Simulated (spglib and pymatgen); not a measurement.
Simulated powder pattern, Cu Kα1, λ = 1.54056 Å (kinematic, ideal powder, no thermal factors, no anomalous dispersion; the 14 strongest lines at most, above 1 %, up to 2θ = 90°):

```
2θ (°)  I/Imax (%)
------  ----------
10.88          100
26.08           62
34.80           55
37.70           17
43.01           15
44.56          4.2
48.34           14
49.65           25
55.11          8.6
58.55          6.3
60.93           18
61.95          8.6
66.67          6.5
76.31          5.8
```

Problem. To which candidate does the pattern belong?
A) K2VCl6, Fm-3m (No. 225), a = b = c = 9.7146 Å, α = β = γ = 90.00°
B) VClO, Pmmn, origin choice 1 (No. 59), a = 3.3301 Å, b = 3.7627 Å, c = 8.1266 Å, α = β = γ = 90.00°
C) VAg3O4, I-42m (No. 121), a = b = 4.9613 Å, c = 9.7871 Å, α = β = γ = 90.00°
D) VBiO4, I4₁/amd, origin choice 1 (No. 141), a = b = 7.3015 Å, c = 6.4381 Å, α = β = γ = 90.00°

Solution. B, VClO, Pmmn, origin choice 1 (No. 59), a = 3.3301 Å, b = 3.7627 Å, c = 8.1266 Å, α = β = γ = 90.00°

Other candidates: VAg3O4, DFT-relaxed, Materials Project mp-19412; K2VCl6, DFT-relaxed, Materials Project mp-1206608; VBiO4, DFT-relaxed, Materials Project mp-545850.

Coordinates from mp-23061 of the Materials Project (computed, not measured). (spglib and pymatgen; tolerance 0.01 Å.)
